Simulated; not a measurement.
Input for the program: R-RI-MP2/aug-cc-pV(Q+d)Z on PH3 (SMILES P). Files ending in .json are basis or fitting sets from the Basis Set Exchange.

Input for the program:
```yaml
crystal:
  periodic: [false, false, false]
  atoms:
    - {symbol: P, position_ang: [0.13237967, 0.29905406, 0.72384090]}
    - {symbol: H, position_ang: [0.40506531, -0.00991112, -0.63407021]}
    - {symbol: H, position_ang: [1.44015577, 0.79083580, 0.96529953]}
    - {symbol: H, position_ang: [0.44821346, -1.00758304, 1.17497354]}
basis:
  gaussian:
    orbitals: aug-cc-pV_Q+d_Z.json
    fitting: {mean_field: def2-universal-JKFIT, correlation: aug-cc-pVQZ-RIFIT.json}
magnetization: {spin_polarized: false}
correlation: {method: mp2, electrons: outside_noble_gas}
scf: {lower_state_search: off}
```

The head of its log:

```
WARN dft: RAYON_NUM_THREADS=1 ignored (pool sized by the plan → 1); use --threads N
Functional definition: HF
these checks for a lower state are left out or cut short: stability, starts, cluster_reference, orbital_swaps, neighbouring_geometries, increment
integrals: 0.14 GiB planned
182 factors; integrals over basis functions are off by at most 6.4e0 eV
434 factors; integrals over basis functions are off by at most 5.0e-1 eV
mean field: 0.31 GiB planned
mean field evaluation 1: about -9319.1016 eV, gradient 9.9e0 eV
mean field evaluation 2: about -9319.6403 eV, gradient 3.4e0 eV
mean field evaluation 4: about -9319.7300 eV, gradient 2.4e-1 eV
mean field -9319.73053203 eV, -342.4937799117 hartree, gradient 1.2e-6 eV, S^2 0.000000; 0 other end points of the search recorded, 0 dependent functions left out
5 core orbitals not correlated
reference -9319.73053203 eV, -342.4937799117 hartree; 4, 4 occupied and 218, 218 virtual orbitals, 434 factors
```

**Question.** Predict the final total energy.

**Answer.** -342.6774 hartree.
